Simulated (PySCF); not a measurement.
Gas-phase reaction: In(CH3)3.NH3 + 3 CH3 ⇌ InH3 + NH3 + 3 C2H5

Method: PySCF energies plus ideal-gas RRHO corrections (1 bar). S°(298 K) at PBE0/def2-TZVP differs from the NASA 1993 table for C2H5 (+9 J/mol/K); whether the harmonic model or the table's entry is off was not settled. † marks an energy on the PBE0/def2-TZVP geometry and frequencies. MP2 freezes the core. Open shells (unrestricted): CH3 (multiplicity 2), C2H5 (multiplicity 2); the rest are closed-shell singlets. B3LYP is the form with VWN-RPA correlation. In: scalar-relativistic def2 core potential, no spin-orbit coupling. Adducts (In(CH3)3.NH3) have no counterpoise correction, and HF, PBE, BLYP, B3LYP and PBE0 lack dispersion. In(CH3)3.NH3, InH3: computed as isolated molecules; such fragments, hydroxides, amides, oligomers or adducts are transient or little studied in the gas. MP2 isn't extrapolated to the basis-set limit; its ΔH°(298 K) is 107.5 kJ in def2-SVP and 141.6 kJ in def2-TZVPP. The harmonic model lacks anharmonicity and excited electronic states, which grow with temperature; levels with a mode under 35 cm⁻¹ are left out. Internal rotation in C2H5 is treated as a harmonic vibration of one conformer, which makes the entropy rough. Soft modes under 120 cm⁻¹ make the harmonic entropy rough for In(CH3)3.NH3.

ΔH° and ΔS° at 298 K: B3LYP/def2-TZVP† 64 kJ, 149 J/K; BLYP/def2-TZVP† 59 kJ, 149 J/K; HF/def2-TZVP† 58 kJ, 149 J/K; M06-2X/def2-TZVP† 112 kJ, 149 J/K; MP2/def2-SVP† 108 kJ, 149 J/K.

### Question
With the heat capacities included, give log10 K (1 bar) at 500, 600, 800, 1200, 2000 K from B3LYP/def2-TZVP†, BLYP/def2-TZVP†, HF/def2-TZVP†, M06-2X/def2-TZVP†, MP2/def2-SVP†.

### Answer
```json
[
 {"T (K)": "500", "B3LYP/def2-TZVP†": "0.9", "BLYP/def2-TZVP†": "1.4", "HF/def2-TZVP†": "1.5", "M06-2X/def2-TZVP†": "-4.2", "MP2/def2-SVP†": "-3.7"},
 {"T (K)": "600", "B3LYP/def2-TZVP†": "1.8", "BLYP/def2-TZVP†": "2.2", "HF/def2-TZVP†": "2.3", "M06-2X/def2-TZVP†": "-2.4", "MP2/def2-SVP†": "-2.0"},
 {"T (K)": "800", "B3LYP/def2-TZVP†": "2.9", "BLYP/def2-TZVP†": "3.2", "HF/def2-TZVP†": "3.3", "M06-2X/def2-TZVP†": "-0.2", "MP2/def2-SVP†": "0.1"},
 {"T (K)": "1200", "B3LYP/def2-TZVP†": "3.9", "BLYP/def2-TZVP†": "4.1", "HF/def2-TZVP†": "4.2", "M06-2X/def2-TZVP†": "1.8", "MP2/def2-SVP†": "2.0"},
 {"T (K)": "2000", "B3LYP/def2-TZVP†": "4.6", "BLYP/def2-TZVP†": "4.7", "HF/def2-TZVP†": "4.8", "M06-2X/def2-TZVP†": "3.3", "MP2/def2-SVP†": "3.5"}
]
```
